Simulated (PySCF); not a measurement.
Gas-phase reaction: 4 GeF₃ + 3 GeH₃F = 5 GeHF₃ + 2 GeH₂

Computed with PySCF and rigid-rotor harmonic-oscillator thermochemistry at 1 bar. † marks an energy on the PBE0/def2-TZVP geometry and frequencies; other levels use their own. MP2 and CCSD(T) freeze the core. Open shells (unrestricted): GeF₃ (multiplicity 2); the rest are closed-shell singlets. Ge: all electrons, no relativistic terms. GeF₃, GeHF₃, GeH₂: computed as isolated molecules; such fragments, hydroxides, amides, oligomers or adducts are transient or little studied in the gas. MP2 isn't extrapolated to the basis-set limit. CCSD(T) isn't extrapolated to the basis-set limit.

PBE/def2-SVP gives ΔH°(298 K) = -219 kJ.

Problem. What do CCSD(T)/def2-TZVPP†, MP2/def2-TZVPP†, PBE/def2-TZVP† give?

Solution. CCSD(T)/def2-TZVPP†: -308 kJ; MP2/def2-TZVPP†: -281 kJ; PBE/def2-TZVP†: -203 kJ. For scale, ΔH°(298 K) is -219 kJ at this level, -274 kJ at ωB97M-V/def2-TZVP†, and runs from -319 to -119 kJ over the 20 levels computed († marks an energy on the PBE0/def2-TZVP geometry).
